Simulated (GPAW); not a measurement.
# 1 ML Fe on Ag(111), fcc site, 1 substrate layers: a ladder in the k mesh, part 2 of 2

Aim: see how far moments and order energies of 1 ML Fe on Ag(111), fcc site, 1 substrate layers move with the k mesh, and what each rung costs.

GPAW 26.7.0; revPBE; plane waves with GPAW's PAW setups, scalar-relativistic.

So far, largest spin moment in the augmentation sphere (μB): step 2 (rung 1 (mesh 4×4×1), start ferro +) 2.97; step 4 (rung 2 (mesh 6×6×1), start ferro +) 2.97; step 5 (rung 2 (mesh 6×3×1), start antiferro q=(0,1/2,0) +-) 2.92; step 6 (rung 3 (mesh 8×8×1), start ferro +) 2.96; step 7 (rung 3 (mesh 8×4×1), start antiferro q=(0,1/2,0) +-) 2.93.

**8. Rung 4 (mesh 10×10×1), start ferro +**

Input file order1.py:

```python
import json
import numpy as np
from ase import Atoms
from ase.parallel import paropen, parprint
from gpaw import GPAW

atoms = Atoms(['Ag', 'Fe'],
    cell=[[2.888885, 0.0, 0.0],
         [-1.444442, 2.501848, 0.0],
         [0.0, 0.0, 16.128878]],
    scaled_positions=[[0.0, 0.0, 0.434004],
         [0.666667, 0.333333, 0.565996]],
    pbc=True,
    magmoms=[0.0, 2.8])
atoms.calc = GPAW(mode={'name': 'pw', 'ecut': 550},
    xc='revPBE',
    kpts={'size': (10, 10, 1), 'gamma': True},
    occupations={'name': 'fermi-dirac', 'width': 0.1},
    convergence={'density': 1e-05, 'energy': 1e-05},
    maxiter=200,
    symmetry={'tolerance': 1e-4},
    txt='order1.txt')
e = atoms.get_potential_energy(force_consistent=True)
res = {'free_energy': e, 'energy_sigma0': atoms.get_potential_energy(), 'fermi_energy': atoms.calc.get_fermi_level()}
res['moments'] = atoms.get_magnetic_moments().tolist()
res['total'] = atoms.get_magnetic_moment()
parprint('site moments (muB):', np.round(res['moments'], 3))
parprint(f"total moment: {res['total']:.3f} muB")
parprint(f'free energy: {e:.6f} eV')
atoms.calc.write('order1.gpw')
with paropen('results.json', 'w') as f:
    json.dump(res, f)
```

Run with:

```sh
OMP_NUM_THREADS=1 mpirun -n 2 gpaw python order1.py > order1.log
```

Numbers of over 12 decimals in the logs are rounded to 6 here.

Log:

```text
site moments (muB): [0.024 3.001]
total moment: 3.123 muB
free energy: -9.318291 eV

--- order1.txt ---
Input parameters:
  mode=PW(ecut=550),
  convergence={'density': 1e-05, 'energy': 1e-05},
  kpts=MonkhorstPack(size=(10, 10, 1), gamma=True),
  maxiter=200,
  occupations=Occupations(name='fermi-dirac', width=0.1),
  symmetry=Symmetry(tolerance=0.0001),
  xc=XC(name='revPBE')

Diagonalizing LCAO Hamiltonian
[...]
|          7 |        -4.603 |     1.000 |        -4.481 |     1.000 |
|          8 |        -4.603 |     1.000 |        -4.481 |     1.000 |
[...]
|         17 |         3.256 |     0.000 |         3.388 |     0.000 |
|         18 |         5.194 |     0.000 |         5.260 |     0.000 |
|         19 |         6.010 |     0.000 |         6.204 |     0.000 |
|         20 |         9.178 |     0.000 |         9.287 |     0.000 |

No gap
No difference between direct/indirect transitions

[key lines of the parts left out:]
Free energy:      -9.318291
Converged in 17 steps
dipole moment: (-2.380299, -9.044804, -0.014676)  # |e|*Ang
Fermi level: -0.724
```

Run time: 20 s. Hardware: 2 MPI ranks of Intel Xeon Platinum 8559C (Emerald Rapids), shared host; peak memory 0.48 GiB; 40 s of CPU time.

This step gave:

```yaml
magnetization: 3.123 μB
final_state: ferromagnetic
largest_moment: 3.001 μB
```

The largest moment moves by +0.04 μB from rung 3, at 1.1 times its CPU time.

**9. Rung 4 (mesh 10×5×1), start antiferro q=(0,1/2,0) +-**

Input file order2.py:

```python
import json
import numpy as np
from ase import Atoms
from ase.parallel import paropen, parprint
from gpaw import GPAW

atoms = Atoms(['Ag', 'Ag', 'Fe', 'Fe'],
    cell=[[2.888885, 0.0, 0.0],
         [-2.888884, 5.003696, 0.0],
         [0.0, 0.0, 16.128878]],
    scaled_positions=[[0.0, 0.0, 0.434004],
         [0.0, 0.5, 0.434004],
         [0.666667, 0.1666665, 0.565996],
         [0.666667, 0.6666665, 0.565996]],
    pbc=True,
    magmoms=[0.0, 0.0, 2.8, -2.8])
atoms.calc = GPAW(mode={'name': 'pw', 'ecut': 550},
    xc='revPBE',
    kpts={'size': (10, 5, 1), 'gamma': True},
    occupations={'name': 'fermi-dirac', 'width': 0.1},
    convergence={'density': 1e-05, 'energy': 1e-05},
    maxiter=200,
    symmetry={'tolerance': 1e-4},
    txt='order2.txt')
e = atoms.get_potential_energy(force_consistent=True)
res = {'free_energy': e, 'energy_sigma0': atoms.get_potential_energy(), 'fermi_energy': atoms.calc.get_fermi_level()}
res['moments'] = atoms.get_magnetic_moments().tolist()
res['total'] = atoms.get_magnetic_moment()
parprint('site moments (muB):', np.round(res['moments'], 3))
parprint(f"total moment: {res['total']:.3f} muB")
parprint(f'free energy: {e:.6f} eV')
atoms.calc.write('order2.gpw')
with paropen('results.json', 'w') as f:
    json.dump(res, f)
```

Run with:

```sh
OMP_NUM_THREADS=1 mpirun -n 2 gpaw python order2.py > order2.log
```

Log:

```text
site moments (muB): [ 0.004 -0.004  2.933 -2.933]
total moment: -0.000 muB
free energy: -18.440263 eV

--- order2.txt ---
Input parameters:
  mode=PW(ecut=550),
  convergence={'density': 1e-05, 'energy': 1e-05},
  kpts=MonkhorstPack(size=(10, 5, 1), gamma=True),
  maxiter=200,
  occupations=Occupations(name='fermi-dirac', width=0.1),
  symmetry=Symmetry(tolerance=0.0001),
  xc=XC(name='revPBE')

[...]
|         19 |        -3.377 |     1.000 |        -3.377 |     1.000 |
|         20 |        -3.023 |     1.000 |        -3.023 |     1.000 |
[...]
|         30 |         1.112 |     0.000 |         1.112 |     0.000 |
|         31 |         3.190 |     0.000 |         3.190 |     0.000 |
|         32 |         3.302 |     0.000 |         3.302 |     0.000 |
|         33 |         3.908 |     0.000 |         3.908 |     0.000 |

No gap
No difference between direct/indirect transitions

[key lines of the parts left out:]
Free energy:     -18.440263
Converged in 32 steps
dipole moment: (-4.769223, -18.074637, -0.032956)  # |e|*Ang
Fermi level: -0.683
```

Wall time 2.9 min (2 MPI ranks); peak memory 0.81 GiB; 5.8 min of CPU time.

This step gave:

```
magnetization  : 0 μB
final state    : antiferromagnetic
largest moment : 2.933 μB
```

This start lies +98.2 meV a seeded atom from the first, a change of +11.6 meV since rung 3; its largest moment is 2.93 μB.

**10. Rung 5 (mesh 14×14×1), start ferro +**

order1.py is the script of step 8 with these lines changed:

```diff
@@ -16,3 +16,3 @@
     xc='revPBE',
-    kpts={'size': (10, 10, 1), 'gamma': True},
+    kpts={'size': (14, 14, 1), 'gamma': True},
     occupations={'name': 'fermi-dirac', 'width': 0.1},
```

Run with:

```sh
OMP_NUM_THREADS=1 mpirun -n 2 gpaw python order1.py > order1.log
```

Log:

```text
site moments (muB): [0.019 2.991]
total moment: 3.081 muB
free energy: -9.327622 eV

--- order1.txt ---
Input parameters:
  mode=PW(ecut=550),
  convergence={'density': 1e-05, 'energy': 1e-05},
  kpts=MonkhorstPack(size=(14, 14, 1), gamma=True),
  maxiter=200,
  occupations=Occupations(name='fermi-dirac', width=0.1),
  symmetry=Symmetry(tolerance=0.0001),
  xc=XC(name='revPBE')

Diagonalizing LCAO Hamiltonian
[...]
|          7 |        -4.588 |     1.000 |        -4.472 |     1.000 |
|          8 |        -4.588 |     1.000 |        -4.472 |     1.000 |
[...]
|         17 |         3.266 |     0.000 |         3.374 |     0.000 |
|         18 |         5.195 |     0.000 |         5.249 |     0.000 |
|         19 |         6.019 |     0.000 |         6.191 |     0.000 |
|         20 |         9.185 |     0.000 |         9.272 |     0.000 |

No gap
No difference between direct/indirect transitions

[key lines of the parts left out:]
Free energy:      -9.327622
Converged in 17 steps
dipole moment: (-2.380745, -9.043943, -0.016607)  # |e|*Ang
Fermi level: -0.693
```

It took 27 s on 2 MPI ranks; peak memory 0.52 GiB; 53 s of CPU time.

This step gave:

| Property | Result |
| --- | --- |
| magnetization | 3.081 μB |
| final state | ferromagnetic |
| largest moment | 2.991 μB |

The largest moment moves by -0.01 μB from rung 4, at 1.3 times its CPU time.

**11. Rung 5 (mesh 14×7×1), start antiferro q=(0,1/2,0) +-**

order2.py is the script of step 9 with these lines changed:

```diff
@@ -18,3 +18,3 @@
     xc='revPBE',
-    kpts={'size': (10, 5, 1), 'gamma': True},
+    kpts={'size': (14, 7, 1), 'gamma': True},
     occupations={'name': 'fermi-dirac', 'width': 0.1},
```

Run with:

```sh
OMP_NUM_THREADS=1 mpirun -n 2 gpaw python order2.py > order2.log
```

Log:

```text
site moments (muB): [ 0.004 -0.004  2.931 -2.931]
total moment: -0.000 muB
free energy: -18.443203 eV

--- order2.txt ---
Input parameters:
  mode=PW(ecut=550),
  convergence={'density': 1e-05, 'energy': 1e-05},
  kpts=MonkhorstPack(size=(14, 7, 1), gamma=True),
  maxiter=200,
  occupations=Occupations(name='fermi-dirac', width=0.1),
  symmetry=Symmetry(tolerance=0.0001),
  xc=XC(name='revPBE')

[...]
|         19 |        -3.375 |     1.000 |        -3.375 |     1.000 |
|         20 |        -3.016 |     1.000 |        -3.016 |     1.000 |
[...]
|         30 |         1.110 |     0.000 |         1.110 |     0.000 |
|         31 |         3.190 |     0.000 |         3.190 |     0.000 |
|         32 |         3.303 |     0.000 |         3.303 |     0.000 |
|         33 |         3.906 |     0.000 |         3.906 |     0.000 |

No gap
No difference between direct/indirect transitions

[key lines of the parts left out:]
Free energy:     -18.443203
Converged in 34 steps
dipole moment: (-4.769640, -18.074253, -0.033064)  # |e|*Ang
Fermi level: -0.683
```

The job ended after 5.3 min (2 MPI ranks; peak memory 1 GiB; 11 min of CPU time).

This step gave:

```yaml
magnetization: 0 μB
final_state: antiferromagnetic
largest_moment: 2.931 μB
```

This start lies +106.0 meV a seeded atom from the first, a change of +7.9 meV since rung 4; its largest moment is 2.93 μB.

**12. The rungs together**

Ladder, by row:

| rung | mesh | state from the first start | state from the second start | second less first (meV a seeded atom) | moment, first (μB) | moment, second (μB) | CPU time (s) |
| --- | --- | --- | --- | --- | --- | --- | --- |
| 1 | 4x4x1 | ferromagnetic | antiferromagnetic | 79.31 | 2.971 | 2.894 | 125.7 |
| 2 | 6x6x1 | ferromagnetic | antiferromagnetic | 41.98 | 2.971 | 2.921 | 156.7 |
| 3 | 8x8x1 | ferromagnetic | antiferromagnetic | 86.55 | 2.956 | 2.928 | 337 |
| 4 | 10x10x1 | ferromagnetic | antiferromagnetic | 98.16 | 3.001 | 2.933 | 386.9 |
| 5 | 14x14x1 | ferromagnetic | antiferromagnetic | 106 | 2.991 | 2.931 | 687.7 |

**13. Results**

```json
{"range of the moment in the table, first start": "2.96 to 3.00 μB", "range of CPU time": "2.1 min to 11 min", "range of the energy difference": "42.0 to 106 meV a seeded atom"}
```

What this shows: Only the last rung can serve as the reference, and the rung before it is still 7.9 meV away, so convergence is not shown. The first start ends lower on every rung of the table; whether functional and cell give the true order is another question.

[Logs and program files are shortened in this print: banners, set-up blocks, solver, clock and traceback lines can be left out without a mark of their own.]

[Logs are printed without paths, hosts, clocks, repeated set-up lines and the standing remarks that a program may print on its own settings, such as how far it seeks lower states.]

[Hosts, paths, dates, database ids (printed as entryN), source tags and the programs' standing remarks are cut or masked in the printed files.]

[Where a cell is said to come from a database of computed structures, the database is the Materials Project.]
